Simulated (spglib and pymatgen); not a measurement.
**Ho$_{2}$BiO$_{2}$: one structure**

A powder of Ho$_{2}$BiO$_{2}$ is tetragonal.

Simulated powder pattern, Co Kα, λ = 1.79026 Å (kinematic, ideal powder, no thermal factors, no anomalous dispersion; the 18 strongest lines at most, above 1 %, up to 2θ = 90°):

```tsv
2θ (°)	I/Imax (%)
28.07	1.3
31.01	1.1
35.81	100
38.50	36
41.68	1.1
47.28	10
55.58	17
62.54	24
67.90	34
75.89	11
80.34	11
82.50	5.7
```

Q: Assign Miller indices and find the cell.

A: Centring I, a = b = 3.840 Å, c = 13.395 Å, α = β = γ = 90.00°. Lines: 28.07° (101), 31.01° (004), 35.81° (103), 38.50° (110), 41.68° (112), 47.28° (006), 55.58° (200), 62.54° (116), 67.90° (213), 75.89° (206), 80.34° (109), 82.50° (220). The structure behind the pattern has space group I4/mmm (No. 139); the lines alone need not fix it.

Coordinates from mp-1067937 of the Materials Project (computed, not measured). Worked out with spglib and pymatgen to 0.01 Å.
